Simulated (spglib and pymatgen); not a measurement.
```cif
data_Al6Si4Tm4
_chemical_formula_sum 'Tm4 Al6 Si4'
_space_group_name_H-M_alt 'C2/m'
_space_group_IT_number 12
_space_group_name_Hall '-C 2y'
_cell_length_a 9.98474
_cell_length_b 3.99831
_cell_length_c 6.52489
_cell_angle_alpha 90.000
_cell_angle_beta 100.569
_cell_angle_gamma 90.000
loop_
_space_group_symop_operation_xyz
  'x, y, z'
  '-x, -y, -z'
  '-x, y, -z'
  'x, -y, z'
  'x+1/2, y+1/2, z'
  '-x+1/2, -y+1/2, -z'
  '-x+1/2, y+1/2, -z'
  'x+1/2, -y+1/2, z'
loop_
_atom_site_label
_atom_site_type_symbol
_atom_site_symmetry_multiplicity
_atom_site_Wyckoff_symbol
_atom_site_fract_x
_atom_site_fract_y
_atom_site_fract_z
_atom_site_occupancy
Tm1 Tm 4 i 0.11934 0.50000 0.32273 1
Al1 Al 4 i 0.30474 0.00000 0.13199 1
Al2 Al 2 a 0.00000 0.00000 0.00000 1
Si1 Si 4 i 0.09333 0.00000 0.64001 1
```

**Question.** How many optical modes are there at Γ, of which symmetry, and which show in IR and Raman spectra?

**Answer.** Point group 2/m, 7 atoms in the primitive cell, 21 modes. Γ = 6Ag + 3Bg + 4Au + 8Bu. Acoustic: Au + 2Bu. IR active: 3Au + 6Bu. Raman active: 6Ag + 3Bg. Silent: none. (Labels as in phonopy's character tables, standard setting.)

The structure is the DFT-relaxed one (GGA, GGA+U or r2SCAN) of Materials Project entry mp-12005. (spglib and pymatgen; tolerance 0.01 Å.)
